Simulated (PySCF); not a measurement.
Gas-phase reaction: 6 C₃H₄ (allene) = 2 C₆H₆ + 3 C₂H₄

Method: PySCF energies plus ideal-gas RRHO corrections (1 bar). Table values come from the NASA 1993 polynomials. † marks an energy on the PBE0/def2-TZVP geometry and frequencies. All species are closed-shell singlets.

M06-2X/def2-TZVP† gives ΔH°(298 K) = -779.5 kJ.

Task: What does ωB97X-V/def2-TZVP† give, and where does the table lie?

Result: ωB97X-V/def2-TZVP†: -824.1 kJ. Table: -822.3 kJ.
